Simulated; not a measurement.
# Stack of 2H-WS2 under 2H-WSSe, upper layer turned by 180° in a perpendicular field

Aim: how the stack of 2H-WS2 under 2H-WSSe, upper layer turned by 180° screens a field along its normal, and what the field does to its bands. A positive field points along +c.

Main program and level: unnamed code; plane-wave DFT, PBE-D3(BJ), built-in PAW, in the first sound run; inputs show where later runs differ.

This is a report of a sequence of runs, with most program output left out.

## (1) The starting structure

The cell holds 6 atoms: 3 S, 2 W and 1 Se. Cell: a = 3.215 Å, b = 3.215 Å, c = 28.130 Å, α = 90.0°, β = 90.0°, γ = 120.0°. Regions: layer 1: 2H-WS2, 3 atoms (2 S and 1 W); layer 2: 2H-WSSe, 3 atoms (1 Se, 1 W and 1 S). Vacuum lies along c.

## (2) Relaxation

The starting cell is a guess, so the in-plane lattice and the atoms are relaxed first, with the slab cut off from its images along the normal. The program lengthens the vector along the normal by itself, so c and the volume that it reports differ from the typed ones.

The input, input.yaml:

```yaml
crystal:
  lattice:
    - [3.215, 0.0, 0.0]
    - [-1.6075, 2.7842716732, 0.0]
    - [0.0, 0.0, 28.1304330408]
  atoms:
    - { symbol: S, position: [0.3333333333, 0.6666666667, 0.319938196] }
    - { symbol: W, position: [0.0, 0.0, 0.3817150664] }
    - { symbol: S, position: [0.3333333333, 0.6666666667, 0.4434919368] }
    - { symbol: Se, position: [0.0, 0.0, 0.5519154366] }
    - { symbol: W, position: [0.3333333333, 0.6666666667, 0.6198390242] }
    - { symbol: S, position: [0.0, 0.0, 0.680061804] }
  periodic: [true, true, false]
kpoints:
  mp_grid: { grid: [12, 12, 1] }
hamiltonian:
  xc: pbe
  dispersion: d3bj
scf:
  occupations: { method: fermi_dirac, width: 0.05 }
  convergence: { dr2_threshold: 1.0e-09 }
relax:
  f_tol: 0.004
  max_steps: 90
  cell: {}
output:
  write_potential: true
  write_density: true
  volumetric_format: npy
```

Run with:

```sh
dft run input.yaml --threads 4 --pin off --max-ram 6144MiB --backend cpu --events-out ev --progress --plain --runs-dir out
```

Wall time 53 s (4 threads of Intel Xeon Platinum 8488C (Sapphire Rapids), shared host); peak memory 0.93 GiB.

Relaxation path:

| step | energy less that of the first step (eV) | largest force component (eV/Å) | volume (Å³) |
| --- | --- | --- | --- |
| 1 | 0.0000 | 2.8056 | 394.41 |
| 2 | -0.9790 | 1.0038 | 388.94 |
| 3 | -1.0335 | 0.1538 | 386.44 |
| 4 | -1.0302 | 0.0472 | 387.59 |
| 5 | -1.0369 | 0.0110 | 387.28 |
| 6 | -1.0372 | 0.0024 | 387.50 |
| 7* | -1.0368 | 0.0024 | 387.50 |

Relaxation steps marked * repeat the geometry before them on a plane-wave basis chosen anew for their cell, so energy and pressure can jump there. Relaxation step 4 was tried and not accepted.

The run keeps the 6 symmetry operations that it works with, so distortions that break them were not tested.

| cell as run | before | after | change |
| --- | --- | --- | --- |
| a (Å) | 3.215 | 3.187 | -0.9 % |
| b (Å) | 3.215 | 3.187 | -0.9 % |

The atoms that moved most (Å, along periodic axes as changes of fractional coordinates times the final cell, across vacuum about the mean position):

| atom | dx | dy | dz | length |
| --- | --- | --- | --- | --- |
| S1 | 0.000 | 0.000 | 0.375 | 0.375 |
| S6 | 0.000 | 0.000 | -0.356 | 0.356 |
| W5 | 0.000 | 0.000 | -0.216 | 0.216 |
| W2 | 0.000 | 0.000 | 0.203 | 0.203 |
| Se4 | 0.000 | 0.000 | -0.036 | 0.036 |
| S3 | 0.000 | 0.000 | 0.030 | 0.030 |

The relaxed structure:

```cif
data_structure
_symmetry_space_group_name_H-M 'P 1'
_symmetry_Int_Tables_number 1
_cell_length_a 3.1867
_cell_length_b 3.1867
_cell_length_c 44.0609
_cell_angle_alpha 90.000
_cell_angle_beta 90.000
_cell_angle_gamma 120.000
_cell_volume 387.50
loop_
_atom_site_label
_atom_site_type_symbol
_atom_site_fract_x
_atom_site_fract_y
_atom_site_fract_z
_atom_site_occupancy
S1 S 0.33333 0.66667 0.21277 1
W2 W 0.00000 0.00000 0.24831 1
S3 S 0.33333 0.66667 0.28382 1
Se4 Se 0.00000 0.00000 0.35156 1
W5 W 0.33333 0.66667 0.39082 1
S6 S 0.00000 0.00000 0.42611 1
```

The lattice constant a goes from 3.215 to 3.187 Å.

## (3) Atoms held, field 0

A sawtooth potential applies the field, turning back in the middle of the vacuum. With the dipole correction the typed value is the field outside the slab. The induced dipole is small, so the SCF threshold is tight.

The cell differs from the one that the last finished run ended in (c 44.061 → 27.400 Å).

The input, input.yaml:

```yaml
crystal:
  lattice:
    - [3.1867119167, 0.0, 0.0]
    - [-1.5933559583, 2.7597734744, 0.0]
    - [0.0, 0.0, 27.3998526772]
  atoms:
    - { symbol: S, position: [0.3333333333, 0.6666666667, 0.3284689194] }
    - { symbol: W, position: [0.0, 0.0, 0.3856200071] }
    - { symbol: S, position: [0.3333333333, 0.6666666667, 0.4427179217] }
    - { symbol: Se, position: [0.0, 0.0, 0.5516525902] }
    - { symbol: W, position: [0.3333333333, 0.6666666667, 0.6147860969] }
    - { symbol: S, position: [0.0, 0.0, 0.6715310806] }
kpoints:
  mp_grid: { grid: [18, 18, 1] }
  band_path:
    path: [[0, 0, 0], [0.5, 0, 0], [0.33333333, 0.33333333, 0], [0, 0, 0]]
    npoints: 16
hamiltonian:
  xc: pbe
  dispersion: d3bj
scf:
  occupations: { method: fermi_dirac, width: 0.02585 }
  convergence: { dr2_threshold: 1.0e-10 }
efield:
  axis: 3
  dipole_correction: true
  ramp_position: 0.97
  ramp_width: 0.06
  amplitude: 0
output:
  dos: { projected: true, e_range: [-6, 5] }
  bader: true
  write_potential: true
  write_density: true
  volumetric_format: npy
  elf: true
```

The job ended after 24 s (4 threads; peak memory 0.81 GiB).

This step gave:

| Property | Result |
| --- | --- |
| gap on the k-mesh | 1.152 eV |
| dipole along the normal | -0.03163 e·Å |
| gap along the path | 1.152 eV |
| smallest direct gap along the path | 1.152 eV |
| step between the vacuum levels | 0.6508 eV |
| ionisation energy, upper face | 5.741 eV |
| electron affinity, upper face | 4.589 eV |
| ionisation energy, lower face | 5.090 eV |
| gap, the smaller of path and mesh | 1.152 eV |

Running mean over a fixed 2.7 Å (it still follows the layers) of the planar mean; the ramp of the sawtooth is left out. Table of electron's electrostatic potential energy less the Fermi level by z:

z (Å), electron's electrostatic potential energy less the Fermi level (eV) and a bar from the least value:
```
      3.5        4.5 #############################
      4.0        4.5 #############################
      4.5        4.5 #############################
      5.0        4.5 #############################
      5.5        4.5 #############################
      6.0        4.5 #############################
      6.5        4.3 #############################
      7.0        3.7 ###########################
      7.5        1.8 ########################
      8.0       -0.7 ####################
      8.5       -3.1 ################
      9.0       -6.4 ##########
      9.5      -10.2 ###
     10.0      -11.9 
     10.5      -11.9 
     11.0      -12.0 
     11.5      -11.0 ##
     12.0       -7.5 ########
     12.5       -4.0 ##############
     13.0       -2.1 #################
     13.5       -1.3 ###################
     14.0       -1.0 ###################
     14.5       -2.0 #################
     15.0       -4.1 ##############
     15.5       -7.6 ########
     16.0      -10.1 ###
     16.5      -10.7 ##
     17.0      -11.1 ##
     17.5      -11.1 #
     18.0       -8.9 #####
     18.5       -5.0 ############
     19.0       -2.0 ##################
     19.5        0.4 ######################
     20.0        2.9 ##########################
     20.5        4.6 #############################
     21.0        5.0 ##############################
     21.5        5.1 ##############################
     22.0        5.2 ##############################
     22.5        5.2 ##############################
     23.0        5.2 ##############################
     23.5        5.2 ##############################
     24.0        5.2 ##############################
```

The density of states has structure finer than the step of the table below, so its rows give means over 0.2 eV, whole bins alone (the curve runs from -6 to 2.13 eV). Peaks (eV: height): -5.56: 7.23, -4.87: 17.0, -4.62: 16.7, -4.04: 8.05, -3.35: 8.02, -2.97: 8.00, 1.53: 9.47.

The density of states by energy, zero at the Fermi level of the run, which the smearing sets inside the gap; means over each step:

| energy (eV) | density of states (states/eV a cell) |
| --- | --- |
| -5.8 | 4.15 |
| -5.6 | 4.16 |
| -5.4 | 3.43 |
| -5.2 | 2.40 |
| -5.0 | 5.54 |
| -4.8 | 5.30 |
| -4.6 | 7.67 |
| -4.4 | 2.93 |
| -4.2 | 3.35 |
| -4.0 | 6.22 |
| -3.8 | 4.46 |
| -3.6 | 3.85 |
| -3.4 | 6.32 |
| -3.2 | 4.93 |
| -3.0 | 5.38 |
| -2.8 | 4.81 |
| -2.6 | 4.98 |
| -2.4 | 4.34 |
| -2.2 | 4.37 |
| -2.0 | 5.66 |
| -1.8 | 4.17 |
| -1.6 | 2.05 |
| -1.4 | 3.44 |
| -1.2 | 3.94 |
| -1.0 | 1.89 |
| -0.8 | 1.15 |
| -0.6 | 0.406 |
| -0.4 | 0 |
| -0.2 | 0 |
| 0.0 | 0 |
| 0.2 | 0 |
| 0.4 | 0 |
| 0.6 | 0.103 |
| 0.8 | 1.74 |
| 1.0 | 3.02 |
| 1.2 | 2.52 |
| 1.4 | 6.08 |
| 1.6 | 7.16 |
| 1.8 | 5.38 |
| 2.0 | 5.90 |

Projected DOS per atom over height of the atomic layer and energy from the Fermi level. Layers: S W S Se W S from below.

Ten even steps from '0' (0.00 states/eV) to '9' (2.94 states/eV), each cell a mean:
```
171151
292130
161010
020000
000000
000000
000000
000010
000141
010142
140221
151332
212323
313323
424122
222132
222334
121111
433234
211222
332111
322222
```
Columns: height of the atomic layer (Å) from 9 to 18.4 (not evenly spaced); rows upwards: energy from the Fermi level (eV) from -5.96 to 2.05.

The electronic bands at the labelled points (eV, zero at the Fermi level of the run, which the smearing sets inside the gap):

| point | band 28 | band 29 | band 30 | band 31 | band 32 | band 33 | band 34 | band 35 |
| --- | --- | --- | --- | --- | --- | --- | --- | --- |
| Γ | -1.70 | -1.70 | -1.17 | -0.59 | 1.64 | 1.64 | 1.80 | 1.80 |
| halfway | -2.30 | -2.05 | -2.03 | -1.48 | 1.05 | 1.30 | 1.61 | 2.02 |
| M | -2.53 | -2.16 | -1.55 | -1.44 | 1.60 | 2.05 | 2.32 | 2.51 |
| halfway | -3.24 | -2.83 | -1.68 | -0.93 | 1.28 | 1.94 | 2.28 | 2.43 |
| K | -3.48 | -3.02 | -1.25 | -0.58 | 0.57 | 1.39 | 1.88 | 2.61 |
| halfway | -2.51 | -2.09 | -2.03 | -1.29 | 0.70 | 1.28 | 1.58 | 1.85 |
| Γ | -1.70 | -1.70 | -1.17 | -0.59 | 1.64 | 1.64 | 1.80 | 1.80 |

ELF in the ca plane at fractional y = 1.000, with atoms of W and Se and S within 0.2 Å of it. It is the smooth field of the valence electrons, not physical close to the nuclei.

Ten even steps from '0' (0.00) to '9' (0.94), each cell a mean:
```
00000000122375573221005896357522574279986310
00000012354246632443102788777422478899864100
00000246777522225777510356664222246765420000
00001468887643347788730011221133212210000000
00001367887632246787620123443123224432100000
00000124566323324665301578776322368888642000
00000001233267752331003897667522587689985200
00000000012472374210005985136522572059996310
```
Columns run along c (16.0 Å, from fractional 0.21 to 0.79 of the cell), rows up along a (3.2 Å). Atoms in or near the plane, at fractional coordinates: W at (0.39, 0.00), Se at (0.55, 0.00), S at (0.67, 0.00).

Valence density in the ca plane at fractional y = 1.000, with atoms of W and Se and S within 0.2 Å of it. It is the smooth field of the valence electrons, not physical close to the nuclei.

Ten steps, logarithmic in the rise over the least value, from '0' (0 e/Å³) to '9' (34 e/Å³), each cell a mean:
```
00000000000000000000013555521000001378631111
00000000000000000000112344311100001234321111
00000000000000000001111111111110000011111121
00000000000000000011221111112210000000111221
00000000000000000001111111111110000001111221
00000000000000000001111233211110000122211111
00000000000000000000012455421000001256421111
00000000000000000000013555521000001489731111
```
Columns run along c (16.0 Å, from fractional 0.07 to 0.65 of the cell), rows up along a (3.2 Å). Atoms in or near the plane, at fractional coordinates: W at (0.39, 0.00), Se at (0.55, 0.00).

Electrostatic potential energy in the ca plane at fractional y = 1.000, with atoms of W and Se and S within 0.2 Å of it. With pseudopotentials it is smooth inside the atoms' cores, unlike the true potential.

Ten even steps from '0' (-42 eV) to '9' (8 eV), each cell a mean:
```
99999999999999999999984000058999998567657888
99999999999999999999987311378999999755578888
99999999999999999998888767788889999987887667
99999999999999999998778888887789999999987556
99999999999999999998788888887789999998887656
99999999999999999999887644688899999865688778
99999999999999999999985100168999998556558888
99999999999999999999983000048999997577657898
```
Columns run along c (16.0 Å, from fractional 0.07 to 0.65 of the cell; values clipped at the 3rd and 97th percentile), rows up along a (3.2 Å). Atoms in or near the plane, at fractional coordinates: W at (0.39, 0.00), Se at (0.55, 0.00).

The gap is 1.15 eV, with the valence edge 5.74 eV and the conduction edge 4.59 eV under the upper vacuum level. Spin-orbit coupling, left out in this run, matters for the bands of elements this heavy.

## (4) Single point, field 0.1 V/Å

Edit input.yaml of step 3 so:

```diff
@@ -28,6 +28,4 @@
   ramp_width: 0.06
-  amplitude: 0
+  amplitude: 0.1
 output:
-  dos: { projected: true, e_range: [-6, 5] }
-  bader: true
   write_potential: true
@@ -35,2 +33 @@
   volumetric_format: npy
-  elf: true
```

Run time: 12 s. Hardware: 4 threads; peak memory 0.79 GiB; 48 s of CPU time.

The dipole is 0.0195 e·Å, 0.0511 e·Å from its value without field, and the gap 1.070 eV.

## (5) Single point, field -0.1 V/Å

Edit input.yaml of step 4 so:

```diff
@@ -28,3 +28,3 @@
   ramp_width: 0.06
-  amplitude: 0.1
+  amplitude: -0.1
 output:
```

The job ended after 12 s (4 threads; peak memory 0.8 GiB).

The dipole is -0.0827 e·Å, -0.0511 e·Å from its value without field, and the gap 1.214 eV.

## (6) Single point, field 0.5 V/Å

Edit input.yaml of step 5 so:

```diff
@@ -28,3 +28,3 @@
   ramp_width: 0.06
-  amplitude: -0.1
+  amplitude: 0.5
 output:
```

The job ended after 13 s (4 threads; peak memory 0.8 GiB; 49 s of CPU time).

The dipole is 0.224 e·Å, 0.256 e·Å from its value without field, and the gap 0.746 eV.

## (7) Atoms held, field -0.3 V/Å

Edit input.yaml of step 6 so:

```diff
@@ -28,4 +28,6 @@
   ramp_width: 0.06
-  amplitude: 0.5
+  amplitude: -0.3
 output:
+  dos: { projected: true, e_range: [-6, 5] }
+  bader: true
   write_potential: true
@@ -33 +35,2 @@
   volumetric_format: npy
+  elf: true
```

Elapsed: 23 s, on 4 threads; peak memory 0.8 GiB; 91 s of CPU time.

The dipole is -0.185 e·Å, -0.153 e·Å from its value without field, and the gap 1.318 eV.

## (8) Response, atoms held

This step: plane-wave DFT, PBE-D3(BJ), built-in PAW; response to a field along the normal, atoms held.

The dipoles give the slope, and the difference of two potentials shows where the field is screened.

Numbers from this step:

```
equivalent conductor thickness p/(ε₀AE) : 10.52 Å
distance between the outer atoms        : 9.400 Å
```

Dipole of the cell against applied field:

| applied field (V/Å) | dipole of the cell (e·Å) |
| --- | --- |
| -0.300 | -0.185 |
| -0.100 | -0.0827 |
| 0.000 | -0.0316 |
| 0.100 | 0.0195 |
| 0.500 | 0.224 |

Local field over the applied field, running mean. From the potentials at -0.1 and 0.1 V/Å; running mean over 2.5 Å. Local field over applied field against z:

z (Å), local field over applied field and a bar:
```
      4.5      0.999 ##############################
      5.0      0.997 ##############################
      5.5      0.990 ##############################
      6.0      0.971 #############################
      6.5      0.923 ############################
      7.0      0.823 ########################
      7.5      0.669 ####################
      8.0      0.496 ##############
      8.5      0.320 #########
      9.0      0.177 ####
      9.5      0.092 ##
     10.0      0.056 #
     10.5      0.041 
     11.0      0.048 
     11.5      0.070 #
     12.0      0.117 ###
     12.5      0.190 #####
     13.0      0.252 #######
     13.5      0.273 #######
     14.0      0.258 #######
     14.5      0.201 #####
     15.0      0.122 ###
     15.5      0.067 #
     16.0      0.044 
     16.5      0.037 
     17.0      0.041 
     17.5      0.061 #
     18.0      0.102 ##
     18.5      0.201 #####
     19.0      0.353 ##########
     19.5      0.530 ###############
     20.0      0.702 #####################
     20.5      0.847 #########################
     21.0      0.936 ############################
     21.5      0.976 #############################
     22.0      0.992 ##############################
     22.5      0.997 ##############################
     23.0      0.999 ##############################
```

The induced electron density oscillates, so the rows of the table below give means over windows of 3.14 Å about each position, cut where the curve ends. Its maxima inside the range that stand out by 2 % of the span (Å: e/Å³ per V/Å): 8.0: 0.00362, 9.1: 0.00109, 11.1: 3.9e-4, 14.1: 0.00209, 17.4: 4.1e-4, 18.6: -8.8e-4. Its minima: 8.8: 8.9e-4, 10.0: -5.5e-4, 13.0: -0.00206, 16.1: -6.6e-4, 18.3: -0.00103, 19.4: -0.00363.

Electrons, planar mean, per unit field. The induced electron density by z; means over each step:

z (Å), induced electron density (e/Å³ per V/Å) and a bar from the least value:
```
     5.71    0.00027 #################
     8.85    0.00137 ##############################
    11.99   -0.00062 #######
    15.13    0.00063 #####################
    18.27   -0.00119 
    21.41   -0.00046 #########
```

The smaller of the gaps on the path and on the k-mesh, counted as 0 under 0.03 eV. The gap by applied field:

| applied field (V/Å) | gap (eV) |
| --- | --- |
| -0.300 | 1.32 |
| -0.100 | 1.21 |
| 0.000 | 1.15 |
| 0.100 | 1.07 |
| 0.500 | 0.746 |

By hand: between -0.1 and 0.1 V/Å the dipole changes by 0.1022 e·Å, a slope of 0.5111 e·Å²/V. A perfect conductor of thickness t has p = ε₀AEt, so t = 180.95 × 0.5111 / 8.795 = 10.52 Å (e/ε₀ = 180.95 V·Å, A in Å²).

The induced dipole is that of a conductor 10.52 Å thick.

## (9) Field on, atoms free, field 0.1 V/Å

This step: plane-wave DFT, PBE-D3(BJ), built-in PAW.

Now the atoms may follow the field. A weak field makes forces of meV/Å to tens of meV/Å, so the force tolerance is set well below the usual one.

input.yaml, the sections that differ from step 7:

```yaml
kpoints:
  mp_grid: { grid: [12, 12, 1] }
efield:
  axis: 3
  dipole_correction: true
  ramp_position: 0.97
  ramp_width: 0.06
  amplitude: 0.1
relax:
  f_tol: 0.001
  max_steps: 60
output:
  write_potential: true
  write_density: true
  volumetric_format: npy
# crystal, hamiltonian, scf: as in step 7
```

Elapsed: 12 s, on 4 threads; peak memory 0.68 GiB.

Hardly anything moved in the relaxation; the energy changed by under 0.2 meV an atom.

Numbers from this step:

| Property | Result |
| --- | --- |
| gap on the k-mesh | 1.069 eV |
| dipole along the normal | 0.01950 e·Å |

The relaxation took 4 steps and lowered the energy by 4.1e-6 eV; the largest force on the free atoms ends at 3.0e-4 eV/Å.

The dipole is 0.0195 e·Å, 0.0511 e·Å from its value without field, and the gap on the mesh 1.069 eV.

## (10) Field on, atoms free, field -0.1 V/Å

The opposite sign, again from the field-free geometry; the difference of the two cancels what relaxes without a field.

Edit input.yaml of step 9 so:

```diff
@@ -25,3 +25,3 @@
   ramp_width: 0.06
-  amplitude: 0.1
+  amplitude: -0.1
 relax:
```

The job ended after 15 s (4 threads; peak memory 0.63 GiB; 55 s of CPU time).

Hardly anything moved in the relaxation; the energy changed by under 0.2 meV an atom.

This step gave:

- gap on the k-mesh: 1.216 eV
- dipole along the normal: -0.08278 e·Å

The relaxation took 5 steps and lowered the energy by 8.1e-6 eV; the largest force on the free atoms ends at 1.4e-5 eV/Å.

The dipole is -0.0828 e·Å, -0.0512 e·Å from its value without field, and the gap on the mesh 1.216 eV.

[end of part 1 of 2]

[Logs are printed without paths, hosts, clocks, repeated set-up lines and the standing remarks that a program may print on its own settings, such as how far it seeks lower states.]

[Hosts, paths, dates, database ids (printed as entryN), source tags and the programs' standing remarks are cut or masked in the printed files.]

[Maps of the electrostatic potential energy from the program leave out the sawtooth potential of an applied field or a dipole correction, so their vacuum need not be flat; planar profiles and work functions include it.]

[The density of states shown here was stored with 400 of the rows of the run's finer table, so its peaks can read low, often by over a quarter, or be missed, and its means over a window can be off by a tenth or more.]
